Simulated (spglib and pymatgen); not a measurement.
## EuIn2 structure problem

```
CELL_PARAMETERS angstrom
      4.99560     0.00000     0.00000
     -2.49780     4.32632     0.00000
      0.00000     0.00000     7.86999
ATOMIC_POSITIONS crystal
  Eu 0.00000 0.00000 0.25000
  Eu 0.00000 0.00000 0.75000
  In 0.33333 0.66667 0.45516
  In 0.66667 0.33333 0.54484
  In 0.66667 0.33333 0.95516
  In 0.33333 0.66667 0.04484
```

Question: Convert this structure to an XYZ file.

Answer: 
```xyz
6
Lattice="4.9956 0.0000 0.0000 -2.4978 4.3263 0.0000 0.0000 0.0000 7.8700" Properties=species:S:1:pos:R:3 pbc="T T T"
Eu     0.0000     0.0000     1.9675
Eu     0.0000     0.0000     5.9025
In     0.0000     2.8842     3.5821
In     2.4978     1.4421     4.2879
In     2.4978     1.4421     7.5171
In     0.0000     2.8842     0.3529
```

Coordinates from mp-636316 of the Materials Project (computed, not measured). By spglib and pymatgen, symprec 0.01 Å.
